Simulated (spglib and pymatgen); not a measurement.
## Cs₂SiF₆: one structure

A powder of Cs2SiF6 is cubic.

Simulated powder pattern, Fe Kα, λ = 1.93735 Å (kinematic, ideal powder, no thermal factors, no anomalous dispersion; the 18 strongest lines at most, above 1 %, up to 2θ = 90°):

```json
[
 {"2θ (°)": "21.91", "I/Imax (%)": "18"},
 {"2θ (°)": "25.35", "I/Imax (%)": "53"},
 {"2θ (°)": "36.16", "I/Imax (%)": "100"},
 {"2θ (°)": "44.68", "I/Imax (%)": "54"},
 {"2θ (°)": "52.07", "I/Imax (%)": "34"},
 {"2θ (°)": "58.77", "I/Imax (%)": "33"},
 {"2θ (°)": "65.03", "I/Imax (%)": "30"},
 {"2θ (°)": "69.52", "I/Imax (%)": "3.9"},
 {"2θ (°)": "76.73", "I/Imax (%)": "18"},
 {"2θ (°)": "80.95", "I/Imax (%)": "1.1"},
 {"2θ (°)": "82.35", "I/Imax (%)": "19"},
 {"2θ (°)": "87.89", "I/Imax (%)": "25"}
]
```

Q: Assign Miller indices and find the cell.

A: With 1/d² = (h² + k² + l²)/a², the values of sin²θ stand in the ratios 3 : 4 : 8 : 12 : 16 : 20 : 24 : 27 : 32 : 35 : 36 : 40. Centring F, a = b = c = 8.828 Å, α = β = γ = 90.00°. Lines: 21.91° (111), 25.35° (200), 36.16° (220), 44.68° (222), 52.07° (400), 58.77° (420), 65.03° (422), 69.52° (511)+(333), 76.73° (440), 80.95° (531), 82.35° (442)+(600), 87.89° (620). The structure behind the pattern has space group Fm-3m (No. 225); the lines alone need not fix it.

Coordinates from mp-4047 of the Materials Project (computed, not measured). (spglib and pymatgen; tolerance 0.01 Å.)
